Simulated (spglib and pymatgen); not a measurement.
Space group Immm (No. 71); a = 4.1189 Å, b = 4.1723 Å, c = 23.5930 Å, α = 90.00°, β = 90.00°, γ = 90.00°

```
atom  site  symmetry       x       y       z
----  ----  --------  ------  ------  ------
La      4j       mm2  0.5000  0.0000  0.1500
La      2a       mmm  0.0000  0.0000  0.0000
Si      4j       mm2  0.0000  0.5000  0.2009
Si      4i       mm2  0.0000  0.0000  0.4482
Ni      4i       mm2  0.0000  0.0000  0.2485
Ni      4j       mm2  0.0000  0.5000  0.0996
```

The cell is strained by +3 % along [001]; perpendicular directions and fractional coordinates are kept.

**Question.** What space group results, and how do the sites split?

**Answer.** Orthorhombic, point group mmm (order 8, from 8), Pearson symbol oI22. (No energy is implied.) Sites in one of the equivalent settings:

Space group Immm (No. 71); a = 4.119 Å, b = 4.172 Å, c = 24.301 Å, α = β = γ = 90.00°

| atom | site | symmetry | x | y | z |
|---|---|---|---|---|---|
| La | 4j | mm2 | 0.5000 | 0.0000 | 0.1500 |
| La | 2a | mmm | 0.0000 | 0.0000 | 0.0000 |
| Si | 4j | mm2 | 0.0000 | 0.5000 | 0.2009 |
| Si | 4i | mm2 | 0.0000 | 0.0000 | 0.4482 |
| Ni | 4i | mm2 | 0.0000 | 0.0000 | 0.2485 |
| Ni | 4j | mm2 | 0.0000 | 0.5000 | 0.0996 |

Coordinates from mp-568370 of the Materials Project (computed, not measured). By spglib and pymatgen, symprec 0.01 Å.
